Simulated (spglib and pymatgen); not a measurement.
Nd(CoAs)2 in I4/mmm

Space group I4/mmm (No. 139); a = 4.0476 Å, b = 4.0476 Å, c = 10.0803 Å, α = 90.00°, β = 90.00°, γ = 90.00°

| atom | site | symmetry | x | y | z |
|---|---|---|---|---|---|
| Nd | 2a | 4/mmm | 0.0000 | 0.0000 | 0.0000 |
| Co | 4d | -4m2 | 0.0000 | 0.5000 | 0.2500 |
| As | 4e | 4mm | 0.0000 | 0.0000 | 0.3632 |

Task: Expand the sites to the full conventional cell.

Result: 10 atoms, in fractional coordinates:

```
atom       x       y       z
----  ------  ------  ------
Nd    0.0000  0.0000  0.0000
Nd    0.5000  0.5000  0.5000
Co    0.0000  0.5000  0.2500
Co    0.0000  0.5000  0.7500
Co    0.5000  0.0000  0.2500
Co    0.5000  0.0000  0.7500
As    0.0000  0.0000  0.3632
As    0.0000  0.0000  0.6368
As    0.5000  0.5000  0.1368
As    0.5000  0.5000  0.8632
```

Coordinates from mp-571382 of the Materials Project (computed, not measured). (spglib and pymatgen; tolerance 0.01 Å.)
